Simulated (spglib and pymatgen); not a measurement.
## Y6Zn23 structure problem

```cif
data_Y24Zn92
_chemical_formula_sum 'Y24 Zn92'
_space_group_name_H-M_alt 'Fm-3m'
_space_group_IT_number 225
_space_group_name_Hall '-F 4 2 3'
_cell_length_a 12.57311
_cell_length_b 12.57311
_cell_length_c 12.57311
_cell_angle_alpha 90.000
_cell_angle_beta 90.000
_cell_angle_gamma 90.000
loop_
_atom_site_label
_atom_site_type_symbol
_atom_site_symmetry_multiplicity
_atom_site_Wyckoff_symbol
_atom_site_fract_x
_atom_site_fract_y
_atom_site_fract_z
_atom_site_occupancy
Y1 Y 24 e 0.00000 0.00000 0.29171 1
Zn1 Zn 4 a 0.00000 0.00000 0.00000 1
Zn2 Zn 24 d 0.00000 0.25000 0.25000 1
Zn3 Zn 32 f 0.12357 0.12357 0.12357 1
Zn4 Zn 32 f 0.32753 0.32753 0.32753 1
```

Which lines does a powder of this crystal give with Cu Kα radiation (λ = 1.54184 Å)?

Simulated powder pattern, Cu Kα, λ = 1.54184 Å (kinematic, ideal powder, no thermal factors, no anomalous dispersion; the 30 strongest lines at most, above 1 %, up to 2θ = 90°):

```csv
2θ (°),I/Imax (%),hkl
12.19,3.4,(111)
14.09,9.5,(200)
28.39,1.6,(400)
31.00,8.0,(331)
31.83,3.9,(420)
34.96,17,(422)
37.16,53,(511)+(333)
40.59,100,(440)
42.54,20,(531)
43.17,13,(600)+(442)
45.63,8.1,(620)
47.42,9.4,(533)
48.00,7.0,(622)
51.94,6.0,(711)+(551)
56.19,3.5,(731)+(553)
58.75,6.1,(800)
60.25,7.5,(733)
62.70,14,(822)+(660)
64.15,7.2,(555)+(751)
67.92,9.1,(753)+(911)
68.38,3.7,(842)
71.59,5.8,(931)
73.85,17,(844)
75.19,15,(933)+(771)
75.64,2.7,(860)+(10 0 0)
78.73,5.1,(951)+(773)
79.17,4.9,(666)+(10 2 2)
87.85,7.9,(880)
89.14,7.8,(11 3 1)+(971)
89.57,3.8,(882)+(10 4 4)
```

Structure: Materials Project mp-1192854, relaxed with DFT. Analysis: spglib and pymatgen, 0.01 Å.
